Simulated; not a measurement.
A self-consistent single point of a (001) slab of Ag (cut from a parent of space group no. 225; 4 atoms in the cell) with the unnamed code.

Level of theory: PBE (plane waves, PAW; the unnamed code).

The change in words: vacuum of 6 angstrom (first run: 14 Å). Reference geometry:
```
CELL_PARAMETERS angstrom
      2.90653     0.00000     0.00000
     -2.90653     2.90653     0.00000
      0.00000     0.00000    20.16570
ATOMIC_POSITIONS crystal
  Ag 0.00000 0.00000 0.44904
  Ag 0.00000 0.50000 0.34712
  Ag 0.00000 0.00000 0.65288
  Ag 0.00000 0.50000 0.55096
```

Reference input (self-consistent single point, DFT, PBE, plane waves, default PAW files): basis.ecutwfc = 420 eV; kpoints.mp_grid.grid = 14 14 1; hamiltonian.xc = pbe; hamiltonian.pseudopotentials = {kind: paw} (the program's default PAW files); scf.occupations.method = fermi_dirac; scf.occupations.width = 0.1 eV. This run's input differs from it in these lines:

Input for the unnamed code:
```diff
@@ -5,8 +5,8 @@
     - [-2.90652700, 2.90652700, 0.00000000]
-    - [0.00000000, 0.00000000, 20.16570000]
+    - [0.00000000, 0.00000000, 12.16570300]
   atoms:
-    - { symbol: Ag, position: [0.00000000, 0.00000000, 0.44904000] }
-    - { symbol: Ag, position: [0.00000000, 0.50000000, 0.34712400] }
-    - { symbol: Ag, position: [0.00000000, 0.00000000, 0.65287600] }
-    - { symbol: Ag, position: [0.00000000, 0.50000000, 0.55096000] }
+    - { symbol: Ag, position: [0.00000000, 0.00000000, 0.41552900] }
+    - { symbol: Ag, position: [0.00000000, 0.50000000, 0.24659500] }
+    - { symbol: Ag, position: [0.00000000, 0.00000000, 0.75340500] }
+    - { symbol: Ag, position: [0.00000000, 0.50000000, 0.58447100] }
 basis:
```

Log, with long lists cut:

```
SCF iter   1: F=—  HF=-30361.375807 eV  |F-HF|=—  |Δ(HF+E_count)|=         —  Δρ=1.30e-3  dr2=5.47e-3  ethr=1.77e-3  ⟨swp⟩=6.1  Hψ=5619  notcnv=0  defer=23
all-band conjugate gradients solve this SCF's bands
preconditioner: auto → LDOS
SCF iter   2: F=—  HF=-30361.374710 eV  |F-HF|=—  |Δ(HF+E_count)|=   1.10e-3  Δρ=8.98e-4  dr2=1.14e-3  ethr=7.20e-6  ⟨swp⟩=2.3  Hψ=2972  notcnv=0  defer=31
SCF iter   3: F=—  HF=-30361.374590 eV  |F-HF|=—  |Δ(HF+E_count)|=   1.20e-4  Δρ=5.35e-4  dr2=2.67e-4  ethr=1.51e-6  ⟨swp⟩=2.2  Hψ=2574  notcnv=0  defer=31
SCF iter   4: F=—  HF=-30361.374528 eV  |F-HF|=—  |Δ(HF+E_count)|=   6.21e-5  Δρ=6.84e-5  dr2=7.92e-6  ethr=3.51e-7  ⟨swp⟩=2.2  Hψ=2333  notcnv=0  defer=31
SCF iter   5: F=—  HF=-30361.374515 eV  |F-HF|=—  |Δ(HF+E_count)|=   1.23e-5  Δρ=1.97e-5  dr2=5.22e-7  ethr=1.04e-8  ⟨swp⟩=2.0  Hψ=2382  notcnv=0  defer=31
SCF iter   6: F=-30361.374516 eV  HF=-30361.374516 eV  |F-HF|=8.69e-10  |Δ(HF+E_count)|=   3.35e-7  Δρ=6.57e-6  dr2=6.30e-8  ethr=1.32e-10  ⟨swp⟩=10.2  Hψ=7162  notcnv=0
SCF 1 converged in 6 iterations: F = -30361.374516 eV  dr2 = 6.30e-8
Free energy (F): -30361.374516 eV
Internal energy: -30361.337659 eV  (E = F + TS)
E sigma→0 (E₀):  -30361.356087 eV
Entropy (-TS):   -0.036856 eV (-9.214 meV/atom)
Fermi energy:    10.179868 eV
--- Forces (eV/Å), atoms counted from 1 ---
  atom   1  Ag     0.00000000     0.00000000    -0.12517703
  atom   2  Ag    -0.00000000     0.00000000    -0.03200634
  atom   3  Ag     0.00000000     0.00000000     0.03200634
  atom   4  Ag     0.00000000     0.00000000     0.12517703
--- Stress (GPa, compression-positive) ---
       -0.254306      -0.000000      -0.000000
       -0.000000      -0.254306      -0.000000
       -0.000000      -0.000000       0.122499
  P = ⅓ Tr σ = -0.1287 GPa (-1.287 kbar)
  The stress holds the Pulay correction. Without it, at fixed plane waves, as pw.x and ABINIT print it: P = -0.1750 GPa
```

The run converged in 6 iterations. Against the reference run the free energy falls by 6.2 meV/atom and the largest force moves little (0.123 to 0.125 eV/Å).

The starting cell has typed, rounded lattice constants, without a prior relaxation at this level. The slab is cut from that crystal, and its faces are unrelaxed. Its lattice was rescaled by up to half a per cent.
